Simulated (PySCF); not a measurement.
Vertical excitations of a molecule C3H6O2Si from TDA-B3LYP/def2-SVPD run with PySCF, as energy in eV (oscillator strength): 3.31 (0.002), 5.08 (0.061), 5.30 (0.008), 6.17 (0.001), 6.25 (0.016), 6.44 (0.002), 6.98 (0.078), 7.06 (0.038), 7.26 (0.015), 7.39 (0.040). Lowest triplet (TDA): 2.65 eV. Coordinates come from a PBE0-D3(BJ)/def2-SVP optimisation. Other conformers were not sampled.

Question: Which molecule gave these data?
(A) C=CC1O[SiH2]O1
(B) C[C@H]1O[SiH2]C1=O
(C) [SiH3]C=C1OCO1
(D) O=C[C@H]1CO[SiH2]1

Answer: B, C[C@H]1O[SiH2]C1=O
